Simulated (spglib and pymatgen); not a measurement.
The cell below is in an arbitrary setting: basis, origin, orientation and order of atoms are not standard.

```
BaSrInSbO6
1.0
    8.32344     0.00000     0.00000
   -4.16172    -8.32344    -4.16172
    4.16172     4.16172     0.00000
Ba In O Sb Sr
1 1 6 1 1
Direct
  0.99252   0.49883   0.70178
  0.24252   0.99883   0.20178
  0.98308   0.99883   0.72066
  0.98308   0.51771   0.23954
  0.98308   0.99883   0.20178
  0.50196   0.99883   0.68290
  0.50196   0.47995   0.16402
  0.50196   0.99883   0.20178
  0.74252   0.99883   0.20178
  0.49252   0.49883   0.70178
```

Q: Find the space group, the conventional cell and the occupied Wyckoff positions.

A: Cubic, point group -43m, Pearson symbol cF40; the primitive cell holds 10 atoms. Sites, in one of the equivalent choices of origin:

Space group F-43m (No. 216); a = b = c = 8.323 Å, α = β = γ = 90.00°

| atom | site | symmetry | x | y | z |
|---|---|---|---|---|---|
| Ba | 4c | -43m | 0.2500 | 0.2500 | 0.2500 |
| Sr | 4d | -43m | 0.7500 | 0.7500 | 0.7500 |
| In | 4a | -43m | 0.0000 | 0.0000 | 0.0000 |
| Sb | 4b | -43m | 0.5000 | 0.5000 | 0.5000 |
| O | 24f | 2.mm | 0.0000 | 0.0000 | 0.2594 |

Coordinates from mp-1519864 of the Materials Project (computed, not measured). Analysis: spglib and pymatgen, 0.01 Å.
